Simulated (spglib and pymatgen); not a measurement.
## Ta$_{3}$Au: a form to analyse

Ta3Au: cubic, a = 5.2150 Å, b = 5.2150 Å, c = 5.2150 Å, α = 90.00°, β = 90.00°, γ = 90.00°.

Task: Give the spacings of the planes (232) and (-1 0 1) and the angle between them.

Result: d(232) = 1.265 Å, d(-1 0 1) = 3.688 Å, angle between normals 90.0°; both lie in the zone [3 -4 3].

Task: Give the spacings of the planes (-1 3 -1) and (2 1 -2) and the angle between them.

Result: d(-1 3 -1) = 1.572 Å, d(2 1 -2) = 1.738 Å, angle between normals 72.5°; both lie in the zone [-5 -4 -7].

Task: Compute d for (3 -2 -1) and (1 1 -1) and their interplanar angle.

Result: d(3 -2 -1) = 1.394 Å, d(1 1 -1) = 3.011 Å, angle between normals 72.0°; both lie in the zone [325].

The structure is the DFT-relaxed one (GGA, GGA+U or r2SCAN) of Materials Project entry mp-569249. Worked out with spglib and pymatgen to 0.01 Å.
